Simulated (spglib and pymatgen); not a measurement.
## Tl(Mo₃S₄)₂: a form to analyse

A powder of Tl(Mo₃S₄)₂ is trigonal.

Simulated powder pattern, Cu Kα1, λ = 1.54056 Å (kinematic, ideal powder, no thermal factors, no anomalous dispersion; the 18 strongest lines at most, above 1 %, up to 2θ = 90°):

| 2θ (°) | I/Imax (%) |
|---|---|
| 13.28 | 51 |
| 18.66 | 84 |
| 18.99 | 75 |
| 22.70 | 30 |
| 23.25 | 40 |
| 29.76 | 36 |
| 30.19 | 100 |
| 33.01 | 46 |
| 39.94 | 60 |
| 40.93 | 66 |
| 42.67 | 63 |
| 43.14 | 34 |
| 45.19 | 88 |
| 49.71 | 29 |
| 51.22 | 23 |
| 58.83 | 32 |
| 61.81 | 25 |
| 69.71 | 25 |

Problem. What lattice and cell parameters give these lines?

Solution. Centring R, a = b = 9.3379 Å, c = 11.7418 Å, α = β = 90.00°, γ = 120.00°. Lines: 13.28° (1 0 -1 1), 18.66° (0 1 -1 2), 18.99° (1 1 -2 0), 22.70° (0003), 23.25° (0 2 -2 1), 29.76° (1 1 -2 3)+(2 -1 -1 3), 30.19° (3 -1 -2 1)+(2 1 -3 1), 33.01° (1 2 -3 2)+(3 -2 -1 2), 39.94° (0 1 -1 5), 40.93° (4 -3 -1 1)+(1 3 -4 1), 42.67° (2 1 -3 4)+(3 -1 -2 4), 43.14° (3 1 -4 2)+(4 -1 -3 2), 45.19° (4 -2 -2 3)+(2 2 -4 3), 49.71° (5 -2 -3 1)+(3 2 -5 1), 51.22° (1 3 -4 4)+(4 -3 -1 4), 58.83° (3 2 -5 4)+(5 -2 -3 4), 61.81° (4 -2 -2 6)+(2 2 -4 6), 69.71° (6 0 -6 0). The structure behind the pattern has space group R-3, hexagonal axes (No. 148); the lines alone need not fix it.

The structure is the DFT-relaxed one (GGA, GGA+U or r2SCAN) of Materials Project entry mp-1103859. By spglib and pymatgen, symprec 0.01 Å.
